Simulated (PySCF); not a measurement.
Gas-phase reaction: 3 H2CSiH2 + 3 H ⇌ c-Si3H6 + 3 CH3

Method: PySCF energies plus ideal-gas RRHO corrections (1 bar). † marks an energy on the PBE0/def2-TZVP geometry and frequencies; other levels use their own. MP2 freezes the core. 6-31G* has spherical d functions here. Open shells (unrestricted): H (multiplicity 2), CH3 (multiplicity 2); the rest are closed-shell singlets. B3LYP is the form with VWN-RPA correlation. H2CSiH2, c-Si3H6: computed as isolated molecules; such fragments, hydroxides, amides, oligomers or adducts are transient or little studied in the gas. MP2 isn't extrapolated to the basis-set limit; its ΔH°(298 K) is -480.1 kJ in def2-SVP and -481.7 kJ in def2-TZVPP. The harmonic model lacks anharmonicity and excited electronic states, which grow with temperature; levels with a mode under 35 cm⁻¹ are left out.

ΔH° and ΔS° at 298 K: B3LYP/6-31G* -567 kJ, -190 J/K; MP2/def2-SVP† -480 kJ, -188 J/K; MP2/def2-TZVPP† -482 kJ, -188 J/K.

Task: With the heat capacities included, give log10 K (1 bar) at 500, 600, 1600, 1800, 2000 K from B3LYP/6-31G*, MP2/def2-SVP†, MP2/def2-TZVPP†.

Result: 
```tsv
T (K)	B3LYP/6-31G*	MP2/def2-SVP†	MP2/def2-TZVPP†
500	49.3	40.3	40.4
600	39.3	31.8	32.0
1600	7.8	5.0	5.1
1800	5.6	3.2	3.2
2000	3.9	1.7	1.7
```
